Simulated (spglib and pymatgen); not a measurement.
# Cs$_{3}$Bi$_{2}$Br$_{9}$: a form to analyse

Space group C2/c (No. 15); a = 14.166 Å, b = 8.206 Å, c = 20.254 Å, α = γ = 90.00°, β = 90.82°

| atom | site | symmetry | x | y | z |
|---|---|---|---|---|---|
| Cs | 8f | 1 | 0.1654 | 0.4917 | 0.3323 |
| Cs | 4a | -1 | 0.0000 | 0.0000 | 0.0000 |
| Bi | 8f | 1 | 0.1685 | 0.4947 | 0.0928 |
| Br | 8f | 1 | 0.0852 | 0.2490 | 0.1642 |
| Br | 8f | 1 | 0.4138 | 0.2370 | 0.3335 |
| Br | 4c | -1 | 0.2500 | 0.2500 | 0.0000 |
| Br | 8f | 1 | 0.3305 | 0.4802 | 0.1698 |
| Br | 4d | -1 | 0.2500 | 0.2500 | 0.5000 |
| Br | 4b | -1 | 0.0000 | 0.5000 | 0.0000 |

### Question
Treat the ions as point charges Cs +1, Bi +3, Br -1: what are the Madelung potentials and the lattice sum per formula unit?

### Answer
Ewald energy -105.21 eV per Cs3Bi2Br9 (-10151 kJ/mol). Potentials: Cs (8f) -7.10 V, Cs (4a) -5.83 V, Bi (8f) -19.54 V, Br (8f at 0.085, 0.249, 0.164) 6.91 V, Br (8f at 0.414, 0.237, 0.334) 6.80 V, Br (4c) 10.88 V, Br (8f at 0.331, 0.480, 0.170) 6.73 V, Br (4d) 10.68 V, Br (4b) 10.71 V (zero of potential: the cell average). This is the point-charge term alone, without repulsion, polarisation or covalency.

Structure: Materials Project mp-680674, relaxed with DFT. By spglib and pymatgen, symprec 0.01 Å.
